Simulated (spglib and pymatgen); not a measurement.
**FeSbAs in Pmn2₁**

Space group Pmn2₁ (No. 31); a = 3.0510 Å, b = 5.5633 Å, c = 6.2673 Å, α = β = γ = 90.00°

| atom | site | symmetry | x | y | z |
|---|---|---|---|---|---|
| Fe | 2a | m.. | 0.0000 | 0.2734 | 0.6921 |
| Sb | 2a | m.. | 0.0000 | 0.0707 | 0.0574 |
| As | 2a | m.. | 0.0000 | 0.4418 | 0.3429 |

Problem. What layers does a cut along (011) meet, and what is the surface unit cell?

Solution. Surface mesh 3.051 Å × 8.380 Å, angle 90.0°, area 25.57 Å². The stacking repeats (up to a lateral shift) every 4.161 Å. Layers (atoms within 0.1 Å grouped), per mesh:

```csv
layer,height (Å),atoms,gap to next (Å)
1,0.00,As,0.56
2,0.56,Fe,0.19
3,0.75,Fe,0.68
4,1.43,Sb,1.14
5,2.56,As,0.36
6,2.92,Sb,1.24
```

Structure: Materials Project mp-988996, relaxed with DFT. Worked out with spglib and pymatgen to 0.01 Å.
